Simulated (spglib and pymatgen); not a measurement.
# EuGe₃Ir in I4mm

Space group I4mm (No. 107); a = 4.4723 Å, b = 4.4723 Å, c = 10.1348 Å, α = 90.00°, β = 90.00°, γ = 90.00°

```json
[
 {"atom": "Eu", "site": "2a", "symmetry": "4mm", "x": "0.0000", "y": "0.0000", "z": "0.0003"},
 {"atom": "Ge", "site": "4b", "symmetry": "2mm.", "x": "0.0000", "y": "0.5000", "z": "0.2451"},
 {"atom": "Ge", "site": "2a", "symmetry": "4mm", "x": "0.0000", "y": "0.0000", "z": "0.5844"},
 {"atom": "Ir", "site": "2a", "symmetry": "4mm", "x": "0.0000", "y": "0.0000", "z": "0.3477"}
]
```

Q: Expand the sites to the full conventional cell.

A: 10 atoms, in fractional coordinates:

| atom | x | y | z |
|---|---|---|---|
| Eu | 0.0000 | 0.0000 | 0.0003 |
| Eu | 0.5000 | 0.5000 | 0.5003 |
| Ge | 0.0000 | 0.5000 | 0.2451 |
| Ge | 0.0000 | 0.5000 | 0.7451 |
| Ge | 0.5000 | 0.0000 | 0.2451 |
| Ge | 0.5000 | 0.0000 | 0.7451 |
| Ge | 0.0000 | 0.0000 | 0.5844 |
| Ge | 0.5000 | 0.5000 | 0.0844 |
| Ir | 0.0000 | 0.0000 | 0.3477 |
| Ir | 0.5000 | 0.5000 | 0.8477 |

The structure is the DFT-relaxed one (GGA, GGA+U or r2SCAN) of Materials Project entry mp-1068715. (spglib and pymatgen; tolerance 0.01 Å.)
